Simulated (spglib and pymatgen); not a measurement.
## La5Cu4P4(ClO2)2 structure problem

This cell was written in a non-standard basis with a shifted origin.

```
La5Cu4P4(ClO2)2
1.0
    6.11478    -2.03826   -20.47684
    2.03826     2.03826   -20.47684
    2.03826    -2.03826    20.47684
Cl Cu La O P
2 4 5 4 4
Direct
  0.90154   0.75096   0.22606
  0.44574   0.20676   0.13766
  0.11154   0.04096   0.30606
  0.73574   0.41676   0.05766
  0.23574   0.91676   0.05766
  0.61154   0.54096   0.30606
  0.36794   0.28456   0.29326
  0.53924   0.11326   0.95066
  0.80804   0.84446   0.41306
  0.17364   0.47886   0.68186
  0.97934   0.67316   0.07046
  0.83784   0.31466   0.85346
  0.00944   0.14306   0.51026
  0.50944   0.64306   0.51026
  0.33784   0.81466   0.85346
  0.08304   0.56946   0.86306
  0.26424   0.38826   0.50066
  0.70104   0.95146   0.62706
  0.64624   0.00626   0.73666
```

Find the space group, the conventional cell and the occupied Wyckoff positions.

Tetragonal, point group 4/mmm, Pearson symbol tI38; the primitive cell holds 19 atoms. Sites, in one of the equivalent choices of origin:

Space group I4/mmm (No. 139); a = b = 4.077 Å, c = 40.954 Å, α = β = γ = 90.00°

| atom | site | symmetry | x | y | z |
|---|---|---|---|---|---|
| La | 4e | 4mm | 0.0000 | 0.0000 | 0.3656 |
| La | 4e | 4mm | 0.0000 | 0.0000 | 0.1943 |
| La | 2a | 4/mmm | 0.0000 | 0.0000 | 0.0000 |
| Cu | 8g | 2mm. | 0.0000 | 0.5000 | 0.0621 |
| P | 4e | 4mm | 0.0000 | 0.0000 | 0.4726 |
| P | 4e | 4mm | 0.0000 | 0.0000 | 0.0906 |
| Cl | 4e | 4mm | 0.0000 | 0.0000 | 0.2721 |
| O | 8g | 2mm. | 0.0000 | 0.5000 | 0.1642 |

Coordinates from mp-1105348 of the Materials Project (computed, not measured). By spglib and pymatgen, symprec 0.01 Å.
